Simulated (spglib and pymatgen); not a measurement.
Space group P6₃/mmc (No. 194); a = 4.2600 Å, b = 4.2600 Å, c = 15.3274 Å, α = 90.00°, β = 90.00°, γ = 120.00°

| atom | site | symmetry | x | y | z |
|---|---|---|---|---|---|
| Dy | 2a | -3m. | 0.0000 | 0.0000 | 0.0000 |
| Dy | 2b | -6m2 | 0.0000 | 0.0000 | 0.2500 |
| As | 4f | 3m. | 0.6667 | 0.3333 | 0.1163 |
| Pt | 4f | 3m. | 0.3333 | 0.6667 | 0.1354 |

Problem. Expand the sites to the full conventional cell.

Solution. 12 atoms, in fractional coordinates:

```json
[
 {"atom": "Dy", "x": "0.0000", "y": "0.0000", "z": "0.0000"},
 {"atom": "Dy", "x": "0.0000", "y": "0.0000", "z": "0.5000"},
 {"atom": "Dy", "x": "0.0000", "y": "0.0000", "z": "0.2500"},
 {"atom": "Dy", "x": "0.0000", "y": "0.0000", "z": "0.7500"},
 {"atom": "As", "x": "0.3333", "y": "0.6667", "z": "0.6163"},
 {"atom": "As", "x": "0.3333", "y": "0.6667", "z": "0.8837"},
 {"atom": "As", "x": "0.6667", "y": "0.3333", "z": "0.1163"},
 {"atom": "As", "x": "0.6667", "y": "0.3333", "z": "0.3837"},
 {"atom": "Pt", "x": "0.3333", "y": "0.6667", "z": "0.1354"},
 {"atom": "Pt", "x": "0.3333", "y": "0.6667", "z": "0.3646"},
 {"atom": "Pt", "x": "0.6667", "y": "0.3333", "z": "0.6354"},
 {"atom": "Pt", "x": "0.6667", "y": "0.3333", "z": "0.8646"}
]
```

The structure is the DFT-relaxed one (GGA, GGA+U or r2SCAN) of Materials Project entry mp-1103232. (spglib and pymatgen; tolerance 0.01 Å.)
